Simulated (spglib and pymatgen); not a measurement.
```cif
data_H2V4
_chemical_formula_sum 'V4 H2'
_space_group_name_H-M_alt 'C2/m'
_space_group_IT_number 12
_space_group_name_Hall '-C 2y'
_cell_length_a 4.42690
_cell_length_b 2.93910
_cell_length_c 4.42897
_cell_angle_alpha 90.000
_cell_angle_beta 97.323
_cell_angle_gamma 90.000
loop_
_atom_site_label
_atom_site_type_symbol
_atom_site_symmetry_multiplicity
_atom_site_Wyckoff_symbol
_atom_site_fract_x
_atom_site_fract_y
_atom_site_fract_z
_atom_site_occupancy
V1 V 4 i 0.23039 0.50000 0.26773 1
H1 H 2 a 0.00000 0.00000 0.00000 1
```

Q: Decompose the zone-centre vibrations into irreducible representations and say which are IR or Raman active.

A: Point group 2/m, 3 atoms in the primitive cell, 9 modes. Γ = 2Ag + Bg + 2Au + 4Bu. Acoustic: Au + 2Bu. IR active: Au + 2Bu. Raman active: 2Ag + Bg. Silent: none. (Labels as in phonopy's character tables, standard setting.)

Q: Can this crystal be polar, piezoelectric or chiral, and how many independent tensor components has it?

A: 
| Item | Result |
|---|---|
| Point group | 2/m |
| Centre of inversion | yes |
| Chiral (Sohncke) group | no |
| Spontaneous polarisation | forbidden |
| Dielectric tensor | 4 independent; non-zero ε11, ε22, ε33, ε13 |
| Piezoelectric tensor | all zero |
| Elastic tensor | 13 independent; non-zero C11, C12, C13, C15, C22, C23, C25, C33, C35, C44, C46, C55, C66 |

(Cartesian frame: b along y, a along x; Voigt indices.)

Coordinates from mp-642644 of the Materials Project (computed, not measured). Analysis: spglib and pymatgen, 0.01 Å.
